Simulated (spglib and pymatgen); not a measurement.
Nd$_{2}$SO$_{6}$ in I-42m

```cif
data_Nd4O12S2
_chemical_formula_sum 'Nd4 S2 O12'
_space_group_name_H-M_alt 'I-42m'
_space_group_IT_number 121
_space_group_name_Hall 'I -4 2'
_cell_length_a 4.15193
_cell_length_b 4.15193
_cell_length_c 14.64872
_cell_angle_alpha 90.000
_cell_angle_beta 90.000
_cell_angle_gamma 90.000
loop_
_atom_site_label
_atom_site_type_symbol
_atom_site_symmetry_multiplicity
_atom_site_Wyckoff_symbol
_atom_site_fract_x
_atom_site_fract_y
_atom_site_fract_z
_atom_site_occupancy
Nd1 Nd 4 e 0.00000 0.00000 0.32712 1
S1 S 2 a 0.00000 0.00000 0.00000 1
O1 O 8 i 0.20174 0.20174 0.05909 1
O2 O 4 d 0.00000 0.50000 0.25000 1
```

Task: Do the factor-group analysis of the Γ-point phonons.

Result: Point group -42m, 9 atoms in the primitive cell, 27 modes. Γ = 3A1 + A2 + 2B1 + 5B2 + 8E. Acoustic: B2 + E. IR active: 4B2 + 7E. Raman active: 3A1 + 2B1 + 4B2 + 7E. Silent: A2. (Labels as in phonopy's character tables, standard setting.)

Structure: Materials Project mp-1078455, relaxed with DFT. Worked out with spglib and pymatgen to 0.01 Å.
